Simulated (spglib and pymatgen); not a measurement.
CaNiGe: tetragonal, a = 4.1543 Å, b = 4.1543 Å, c = 6.6379 Å, α = 90.00°, β = 90.00°, γ = 90.00°.

### Question
Compute d for (-2 3 3) and (103) and their interplanar angle.

### Answer
d(-2 3 3) = 1.022 Å, d(103) = 1.953 Å, angle between normals 79.8°; both lie in the zone [3 3 -1].

### Question
Compute d for (301) and (311) and their interplanar angle.

### Answer
d(301) = 1.356 Å, d(311) = 1.289 Å, angle between normals 18.1°; both lie in the zone [-1 0 3].

### Question
Give the spacings of the planes (-1 1 2) and (111) and the angle between them.

### Answer
d(-1 1 2) = 2.200 Å, d(111) = 2.686 Å, angle between normals 74.4°; both lie in the zone [-1 3 -2].

Coordinates from mp-1077470 of the Materials Project (computed, not measured). (spglib and pymatgen; tolerance 0.01 Å.)
